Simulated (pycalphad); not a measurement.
Computed with pycalphad from the COST 507 light-alloy database (1999), at 1 atm. The database dates from 1999; later assessments differ in places, in temperatures and in the compounds included.

Li-0.44Mg (at.%): equilibrium cooling sequence

| T (K) | phases above | phases below |
|---|---|---|
| 455.9 | LIQUID | BCC_A2 + LIQUID |
| 454.8 | BCC_A2 + LIQUID | BCC_A2 |

Changes were sought between steps of 10 K, so a narrower field can be missed.

BCC_A2 is bcc.
